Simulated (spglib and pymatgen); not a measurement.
```cif
data_Nd4Pr4Sb4
_chemical_formula_sum 'Pr4 Nd4 Sb4'
_space_group_name_H-M_alt 'I4/mmm'
_space_group_IT_number 139
_space_group_name_Hall '-I 4 2'
_cell_length_a 4.59611
_cell_length_b 4.59611
_cell_length_c 17.90465
_cell_angle_alpha 90.000
_cell_angle_beta 90.000
_cell_angle_gamma 90.000
loop_
_atom_site_label
_atom_site_type_symbol
_atom_site_symmetry_multiplicity
_atom_site_Wyckoff_symbol
_atom_site_fract_x
_atom_site_fract_y
_atom_site_fract_z
_atom_site_occupancy
Pr1 Pr 4 e 0.00000 0.00000 0.32009 1
Nd1 Nd 4 c 0.00000 0.50000 0.00000 1
Sb1 Sb 4 e 0.00000 0.00000 0.13673 1
```

Question: Compute the powder pattern for Mo Kα radiation (λ = 0.71073 Å).

Answer: Simulated powder pattern, Mo Kα, λ = 0.71073 Å (kinematic, ideal powder, no thermal factors, no anomalous dispersion; the 30 strongest lines at most, above 1 %, up to 2θ = 45°):

```json
[
 {"2θ (°)": "4.55", "I/Imax (%)": "5.8", "hkl": "(002)"},
 {"2θ (°)": "12.56", "I/Imax (%)": "13", "hkl": "(110)"},
 {"2θ (°)": "13.36", "I/Imax (%)": "100", "hkl": "(112)"},
 {"2θ (°)": "13.68", "I/Imax (%)": "38", "hkl": "(006)"},
 {"2θ (°)": "14.45", "I/Imax (%)": "35", "hkl": "(105)"},
 {"2θ (°)": "15.53", "I/Imax (%)": "89", "hkl": "(114)"},
 {"2θ (°)": "17.79", "I/Imax (%)": "63", "hkl": "(200)"},
 {"2θ (°)": "18.30", "I/Imax (%)": "11", "hkl": "(107)"},
 {"2θ (°)": "22.23", "I/Imax (%)": "12", "hkl": "(118)"},
 {"2θ (°)": "22.45", "I/Imax (%)": "5.6", "hkl": "(109)"},
 {"2θ (°)": "22.51", "I/Imax (%)": "40", "hkl": "(206)"},
 {"2θ (°)": "23.00", "I/Imax (%)": "20", "hkl": "(215)"},
 {"2θ (°)": "25.26", "I/Imax (%)": "23", "hkl": "(220)"},
 {"2θ (°)": "25.63", "I/Imax (%)": "8.5", "hkl": "(217)"},
 {"2θ (°)": "26.19", "I/Imax (%)": "8.5", "hkl": "(1 1 10)"},
 {"2θ (°)": "26.78", "I/Imax (%)": "16", "hkl": "(1 0 11)"},
 {"2θ (°)": "28.68", "I/Imax (%)": "24", "hkl": "(312)"},
 {"2θ (°)": "28.84", "I/Imax (%)": "19", "hkl": "(226)"},
 {"2θ (°)": "29.79", "I/Imax (%)": "28", "hkl": "(314)"},
 {"2θ (°)": "32.34", "I/Imax (%)": "18", "hkl": "(2 1 11)"},
 {"2θ (°)": "33.90", "I/Imax (%)": "7.0", "hkl": "(318)"},
 {"2θ (°)": "34.42", "I/Imax (%)": "5.8", "hkl": "(325)"},
 {"2θ (°)": "36.03", "I/Imax (%)": "7.7", "hkl": "(400)"},
 {"2θ (°)": "36.71", "I/Imax (%)": "5.8", "hkl": "(3 1 10)"},
 {"2θ (°)": "37.15", "I/Imax (%)": "5.7", "hkl": "(3 0 11)"},
 {"2θ (°)": "38.71", "I/Imax (%)": "7.6", "hkl": "(406)"},
 {"2θ (°)": "39.45", "I/Imax (%)": "5.7", "hkl": "(334)"},
 {"2θ (°)": "40.46", "I/Imax (%)": "10", "hkl": "(420)"},
 {"2θ (°)": "41.48", "I/Imax (%)": "7.9", "hkl": "(3 2 11)"},
 {"2θ (°)": "42.90", "I/Imax (%)": "11", "hkl": "(426)"}
]
```

The structure is the DFT-relaxed one (GGA, GGA+U or r2SCAN) of Materials Project entry mp-1219742. Analysis: spglib and pymatgen, 0.01 Å.
